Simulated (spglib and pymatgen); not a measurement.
# CsSn2Br5: a form to analyse

Space group I4/mcm (No. 140); a = b = 8.5528 Å, c = 15.7716 Å, α = β = γ = 90.00°

| atom | site | symmetry | x | y | z |
|---|---|---|---|---|---|
| Cs | 4a | 422 | 0.0000 | 0.0000 | 0.2500 |
| Sn | 8h | m.2m | 0.1851 | 0.3149 | 0.0000 |
| Br | 16l | ..m | 0.3393 | 0.1607 | 0.1264 |
| Br | 4c | 4/m.. | 0.0000 | 0.0000 | 0.0000 |

Task: List the spots of the zero-order Laue zone for the beam along [1 -1 0].

Result: one of each Friedel pair, out to 0.50 1/Å (kinematic intensities, thin crystal, no double diffraction; above 0.5 % of the strongest):

```tsv
hkl	g (1/Å)	d (Å)	I (%)
002	0.127	7.886	16
110	0.165	6.048	5.9
112	0.208	4.799	4.4
1 1 -2	0.208	4.799	4.4
004	0.254	3.943	5.9
114	0.303	3.303	27
1 1 -4	0.303	3.303	27
220	0.331	3.024	49
222	0.354	2.823	1.0
2 2 -2	0.354	2.823	1.0
006	0.380	2.629	11
116	0.415	2.411	1.8
1 1 -6	0.415	2.411	1.8
224	0.417	2.399	15
2 2 -4	0.417	2.399	15
330	0.496	2.016	18
```

Structure: Materials Project mp-23467, relaxed with DFT. Worked out with spglib and pymatgen to 0.01 Å.
